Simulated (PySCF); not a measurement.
Gas-phase reaction: NH2 + 2 NH3 + SiN → Si(NH2)4

Energies from PySCF, thermal terms from the rigid-rotor harmonic-oscillator model, ideal gas at 1 bar. † marks an energy on the PBE0/def2-TZVP geometry and frequencies; other levels use their own. 6-31G* has spherical d functions here. Open shells (unrestricted): NH2 (multiplicity 2), SiN (multiplicity 2); the rest are closed-shell singlets. B3LYP is the form with VWN-RPA correlation. Si(NH2)4: computed as isolated molecules; such fragments, hydroxides, amides, oligomers or adducts are transient or little studied in the gas. The harmonic model lacks anharmonicity and excited electronic states, which grow with temperature; levels with a mode under 35 cm⁻¹ are left out. Internal rotation in Si(NH2)4 is treated as a harmonic vibration of one conformer, which makes the entropy rough.

```json
[
 {"level": "B3LYP/6-31G*", "ΔE electronic, kJ": "-899", "ΔH°(298 K), kJ": "-871", "ΔS°(298 K), J/K": "-462", "ΔG°(1400 K), kJ": "-257"},
 {"level": "B3LYP/def2-TZVP†", "ΔE electronic, kJ": "-921", "ΔH°(298 K), kJ": "-893", "ΔS°(298 K), J/K": "-460", "ΔG°(1400 K), kJ": "-281"},
 {"level": "BLYP/def2-TZVP†", "ΔE electronic, kJ": "-857", "ΔH°(298 K), kJ": "-830", "ΔS°(298 K), J/K": "-460", "ΔG°(1400 K), kJ": "-217"},
 {"level": "PBE/def2-TZVP†", "ΔE electronic, kJ": "-931", "ΔH°(298 K), kJ": "-903", "ΔS°(298 K), J/K": "-460", "ΔG°(1400 K), kJ": "-291"},
 {"level": "r2SCAN/def2-TZVP†", "ΔE electronic, kJ": "-970", "ΔH°(298 K), kJ": "-943", "ΔS°(298 K), J/K": "-460", "ΔG°(1400 K), kJ": "-330"}
]
```
ΔH° is lowest at r2SCAN/def2-TZVP† and highest at BLYP/def2-TZVP†. No reference value is set beside these.
